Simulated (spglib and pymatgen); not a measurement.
```cif
data_Dy2Fe4Ge4
_chemical_formula_sum 'Dy2 Fe4 Ge4'
_space_group_name_H-M_alt 'I4/mmm'
_space_group_IT_number 139
_space_group_name_Hall '-I 4 2'
_cell_length_a 3.90955
_cell_length_b 3.90955
_cell_length_c 10.84658
_cell_angle_alpha 90.000
_cell_angle_beta 90.000
_cell_angle_gamma 90.000
loop_
_atom_site_label
_atom_site_type_symbol
_atom_site_symmetry_multiplicity
_atom_site_Wyckoff_symbol
_atom_site_fract_x
_atom_site_fract_y
_atom_site_fract_z
_atom_site_occupancy
Dy1 Dy 2 a 0.00000 0.00000 0.00000 1
Fe1 Fe 4 d 0.00000 0.50000 0.25000 1
Ge1 Ge 4 e 0.00000 0.00000 0.38583 1
```

### Question
List the strongest reflections for Co Kα radiation (λ = 1.79026 Å).

### Answer
Simulated powder pattern, Co Kα, λ = 1.79026 Å (kinematic, ideal powder, no thermal factors, no anomalous dispersion; the 30 strongest lines at most, above 1 %, up to 2θ = 90°):

```csv
2θ (°),d (Å),I/Imax (%),hkl
19.00,5.423,6.8,(002)
28.17,3.678,6.9,(101)
37.79,2.764,29,(110)
38.55,2.712,6.7,(004)
39.42,2.654,82,(103)
42.62,2.463,100,(112)
54.51,1.955,50,(200)
55.08,1.936,5.0,(114)
56.32,1.897,44,(105)
58.26,1.839,2.1,(202)
62.47,1.726,1.8,(211)
68.74,1.586,4.8,(204)
69.32,1.574,33,(213)
72.55,1.513,11,(116)
76.84,1.440,2.9,(107)
80.72,1.382,16,(220)
82.23,1.361,31,(215)
82.63,1.356,6.9,(008)
```

The structure is the DFT-relaxed one (GGA, GGA+U or r2SCAN) of Materials Project entry mp-21426. (spglib and pymatgen; tolerance 0.01 Å.)
